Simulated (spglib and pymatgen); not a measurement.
## La₃Cu₄(P₂O)₂ in I4/mmm

Space group I4/mmm (No. 139); a = b = 4.050 Å, c = 26.899 Å, α = β = γ = 90.00°

```csv
atom,site,symmetry,x,y,z
La,4e,4mm,0.0000,0.0000,0.2960
La,2a,4/mmm,0.0000,0.0000,0.0000
Cu,8g,2mm.,0.0000,0.5000,0.0939
P,4e,4mm,0.0000,0.0000,0.4580
P,4e,4mm,0.0000,0.0000,0.1381
O,4d,-4m2,0.0000,0.5000,0.2500
```

**Question.** How many optical modes are there at Γ, of which symmetry, and which show in IR and Raman spectra?

**Answer.** Point group 4/mmm, 13 atoms in the primitive cell, 39 modes. Γ = 4A1g + 2B1g + 6Eg + 6A2u + B2u + 7Eu. Acoustic: A2u + Eu. IR active: 5A2u + 6Eu. Raman active: 4A1g + 2B1g + 6Eg. Silent: B2u. (Labels as in phonopy's character tables, standard setting.)

Structure: Materials Project mp-6309, relaxed with DFT. By spglib and pymatgen, symprec 0.01 Å.
